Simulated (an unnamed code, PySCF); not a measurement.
Gas-phase reaction (SMILES): [CH3][Ge]([CH3])([CH3])[F] [fluoro(trimethyl)germane] + N (NH3) → [CH3][Ge]([CH3])([CH3])[NH2] [[amino(dimethyl)germyl]methane] + F (HF); ammonia cleaves one Ge-F bond, a model of a ligand-exchange step.

Each molecule is optimised on its own at B3LYP-D3(BJ)/def2-TZVP (unnamed code), one conformer each, not searched for the lowest. Correlated levels leave the core frozen unless marked. Spin-orbit coupling is left out. Frozen are the shells of the preceding noble gas and the d and f shells that filled before the atom's block. No relativistic terms. Basis-set limits of correlation are two-point, X^-3; Hartree-Fock from the larger set. Thermal terms are rigid-rotor harmonic-oscillator values from B3LYP-D3(BJ) frequencies (PySCF) at 298.15 K and 1 atm. 1 Eh = 627.5095 kcal/mol.

```json
[
 {"species": "[CH3][Ge]([CH3])([CH3])[F]", "E, CCSD(T)/CBS(cc-pVTZ,cc-pVQZ) (unnamed code) (Eh)": "-2294.95877", "E, wB97M-V/def2-TZVPD (unnamed code) (Eh)": "-2296.52345", "H - E (Eh)": "0.12154", "G - E (Eh)": "0.07886"},
 {"species": "N (NH3)", "E, CCSD(T)/CBS(cc-pVTZ,cc-pVQZ) (unnamed code) (Eh)": "-56.50369", "E, wB97M-V/def2-TZVPD (unnamed code) (Eh)": "-56.55014", "H - E (Eh)": "0.03799", "G - E (Eh)": "0.01614"},
 {"species": "[CH3][Ge]([CH3])([CH3])[NH2]", "E, CCSD(T)/CBS(cc-pVTZ,cc-pVQZ) (unnamed code) (Eh)": "-2251.04065", "E, wB97M-V/def2-TZVPD (unnamed code) (Eh)": "-2252.58168", "H - E (Eh)": "0.14561", "G - E (Eh)": "0.10059"},
 {"species": "F (HF)", "E, CCSD(T)/CBS(cc-pVTZ,cc-pVQZ) (unnamed code) (Eh)": "-100.39146", "E, wB97M-V/def2-TZVPD (unnamed code) (Eh)": "-100.46200", "H - E (Eh)": "0.01259", "G - E (Eh)": "-0.00713"}
]
```

Question: Work out ΔE and ΔH, ΔG, ΔS and the equilibrium constant at 298.15 K at the first level, then ΔH at the second.

Answer: 
1. ΔE = [(-2251.04065) + (-100.39146)] - [(-2294.95877) + (-56.50369)] = 0.03035 Eh = 19.0 kcal/mol at CCSD(T)/CBS(cc-pVTZ,cc-pVQZ).
2. The terms H - E add up to -0.00133 Eh, so ΔH = (0.03035 + (-0.00133))×627.5095 = 18.2 kcal/mol.
3. The terms G - E add up to -0.00154 Eh, so ΔG = 18.1 kcal/mol, and ΔS = (-0.00133 - (-0.00154))×627509.5/298.15 = 0.4 cal/(mol K).
4. log10 K = -ΔG/(RT ln 10) = -13.3, with RT ln 10 = 1.3642 kcal/mol.
5. At wB97M-V/def2-TZVPD the same steps give ΔE = 18.8 and ΔH = 17.9 kcal/mol, a shift of -0.3 from the first level.
6. These values are not checked against measurement here, since the tables used lack a sound gas-phase enthalpy of formation for at least one species.
